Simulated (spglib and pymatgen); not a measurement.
Total pair distribution g(r) of the ideal crystal, all pairs weighted alike, broadened by a Gaussian of σ = 0.08 Å:

(r (Å), g(r)): (1.1, 0.00); (1.2, 0.02); (1.3, 0.43); (1.4, 2.46); (1.5, 3.30); (1.6, 1.02); (1.7, 0.07); (1.8, 0.00); (1.9, 0.00); (2.0, 0.01); (2.1, 0.23); (2.2, 1.07); (2.3, 1.73); (2.4, 2.18); (2.5, 1.08); (2.6, 0.13); (2.7, 0.04); (2.8, 0.32); (2.9, 1.09); (3.0, 1.79); (3.1, 1.15); (3.2, 0.30); (3.3, 0.71); (3.4, 1.69); (3.5, 1.49); (3.6, 0.78); (3.7, 0.72); (3.8, 0.81); (3.9, 0.96); (4.0, 1.10); (4.1, 0.74); (4.2, 0.93); (4.3, 1.57); (4.4, 1.51); (4.5, 0.64); (4.6, 0.45); (4.7, 0.83); (4.8, 1.59); (4.9, 2.03); (5.0, 1.39); (5.1, 1.13); (5.2, 0.80); (5.3, 0.76); (5.4, 0.81); (5.5, 0.89); (5.6, 0.96); (5.7, 1.08); (5.8, 0.92); (5.9, 1.04); (6.0, 1.42)

**Question.** Pick the candidate that matches the pair distribution.
A) TlV(SO4)2, P321 (No. 150), a = b = 5.1649 Å, c = 8.4238 Å, α = β = 90.00°, γ = 120.00°
B) RbFe(SO4)2, P321 (No. 150), a = b = 4.9160 Å, c = 8.5903 Å, α = β = 90.00°, γ = 120.00°
C) RbTl(SO4)2, R32, hexagonal axes (No. 155), a = b = 4.8963 Å, c = 25.8245 Å, α = β = 90.00°, γ = 120.00°

**Answer.** C, RbTl(SO4)2, R32, hexagonal axes (No. 155), a = b = 4.8963 Å, c = 25.8245 Å, α = β = 90.00°, γ = 120.00°

Other candidates: RbFe(SO4)2, DFT-relaxed, Materials Project mp-1209220; TlV(SO4)2, DFT-relaxed, Materials Project mp-1208013.

Structure: Materials Project mp-556120, relaxed with DFT. Analysis: spglib and pymatgen, 0.01 Å.
